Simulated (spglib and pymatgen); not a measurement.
## Na$_{3}$Cd in I4/mmm

Space group I4/mmm (No. 139); a = b = 5.169 Å, c = 8.743 Å, α = β = γ = 90.00°

```json
[
 {"atom": "Na", "site": "4d", "symmetry": "-4m2", "x": "0.0000", "y": "0.5000", "z": "0.2500"},
 {"atom": "Na", "site": "2b", "symmetry": "4/mmm", "x": "0.0000", "y": "0.0000", "z": "0.5000"},
 {"atom": "Cd", "site": "2a", "symmetry": "4/mmm", "x": "0.0000", "y": "0.0000", "z": "0.0000"}
]
```

Problem. Do the factor-group analysis of the Γ-point phonons.

Solution. Point group 4/mmm, 4 atoms in the primitive cell, 12 modes. Γ = B1g + Eg + 3A2u + 3Eu. Acoustic: A2u + Eu. IR active: 2A2u + 2Eu. Raman active: B1g + Eg. Silent: none. (Labels as in phonopy's character tables, standard setting.)

The structure is the DFT-relaxed one (GGA, GGA+U or r2SCAN) of Materials Project entry mp-1186031. By spglib and pymatgen, symprec 0.01 Å.
